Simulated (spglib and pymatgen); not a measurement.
Space group P-62m (No. 189); a = 7.518 Å, b = 7.518 Å, c = 4.043 Å, α = 90.00°, β = 90.00°, γ = 120.00°

| atom | site | symmetry | x | y | z |
|---|---|---|---|---|---|
| Sm | 3f | m2m | 0.0000 | 0.4087 | 0.0000 |
| In | 3g | m2m | 0.2521 | 0.2521 | 0.5000 |
| Ir | 1a | -62m | 0.0000 | 0.0000 | 0.0000 |
| Ir | 2d | -6.. | 0.3333 | 0.6667 | 0.5000 |

**Question.** Decompose the zone-centre vibrations into irreducible representations and say which are IR or Raman active.

**Answer.** Point group -6m2, 9 atoms in the primitive cell, 27 modes. Γ = 2A1' + 2A2' + 7E' + A1'' + 4A2'' + 2E''. Acoustic: E' + A2''. IR active: 6E' + 3A2''. Raman active: 2A1' + 6E' + 2E''. Silent: 2A2' + A1''. (Labels as in phonopy's character tables, standard setting.)

The structure is the DFT-relaxed one (GGA, GGA+U or r2SCAN) of Materials Project entry mp-21379. (spglib and pymatgen; tolerance 0.01 Å.)
